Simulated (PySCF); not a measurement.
Isomers of C2H3NO. All species are isolated molecules in the gas phase. One relaxed conformer stands for each flexible species; it need not be the lowest. Strings in code marks are SMILES.

The HOMO from two functionals at the same geometries (B3LYP-D3(BJ)/def2-TZVP), both in PySCF: PBE-D3(BJ)/def2-TZVP and M06-2X/def2-TZVP. 

```tsv
species	PBE-D3(BJ)/def2-TZVP (eV)
`C1/C(=N\[H])O1`	-6.50
`N=C=CO`	-4.91
`NC#CO`	-4.84
`O=C=CN`	-5.55
```

What does M06-2X/def2-TZVP give for each?


- `C1/C(=N\[H])O1`: -9.44
- `N=C=CO`: -7.46
- `NC#CO`: -7.44
- `O=C=CN`: -8.06
Over these rows, drawn at random from the members with no instability flagged (it was tested for open shells, ions and some series alone), PBE minus M06-2X: mean +2.65 eV, from +2.51 eV to +2.94 eV.
